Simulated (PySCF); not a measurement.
Gas-phase reaction: 2 SiHCl2 + Cl2 = 2 SiHCl3

Method: PySCF energies (xtb for GFN2) plus ideal-gas RRHO corrections (1 bar). † marks an energy on the PBE0/def2-TZVP geometry and frequencies; other levels use their own. CCSD(T) freezes the core. 6-31G* has spherical d functions here. Open shells (unrestricted): SiHCl2 (multiplicity 2); the rest are closed-shell singlets. GFN2 has no spin-polarisation term. B3LYP is the form with VWN-RPA correlation. SiHCl2: computed as isolated molecules; such fragments, hydroxides, amides, oligomers or adducts are transient or little studied in the gas. CCSD(T) isn't extrapolated to the basis-set limit; its ΔH°(298 K) is -678.7 kJ in def2-SVP and -682.7 kJ in def2-TZVPP. The harmonic model lacks anharmonicity and excited electronic states, which grow with temperature; levels with a mode under 35 cm⁻¹ are left out.

ΔH° and ΔS° at 298 K: B3LYP/6-31G* -630 kJ, -189 J/K; BLYP/def2-TZVP† -600 kJ, -187 J/K; CCSD(T)/def2-SVP† -679 kJ, -187 J/K; CCSD(T)/def2-TZVPP† -683 kJ, -187 J/K; GFN2-xTB -580 kJ, -180 J/K; HF/def2-TZVP† -617 kJ, -187 J/K.

Question: With the heat capacities included, give log10 K (1 bar) at 500, 800, 1000, 1600, 2500 K from B3LYP/6-31G*, BLYP/def2-TZVP†, CCSD(T)/def2-SVP†, CCSD(T)/def2-TZVPP†, GFN2-xTB, HF/def2-TZVP†.

Answer: 
| T (K) | B3LYP/6-31G* | BLYP/def2-TZVP† | CCSD(T)/def2-SVP† | CCSD(T)/def2-TZVPP† | GFN2-xTB | HF/def2-TZVP† |
|---|---|---|---|---|---|---|
| 500 | 56.0 | 52.9 | 61.1 | 61.6 | 51.2 | 54.7 |
| 800 | 31.4 | 29.5 | 34.6 | 34.9 | 28.6 | 30.6 |
| 1000 | 23.2 | 21.7 | 25.8 | 26.0 | 21.1 | 22.6 |
| 1600 | 11.0 | 10.1 | 12.7 | 12.8 | 9.9 | 10.7 |
| 2500 | 3.8 | 3.3 | 4.9 | 5.0 | 3.3 | 3.6 |
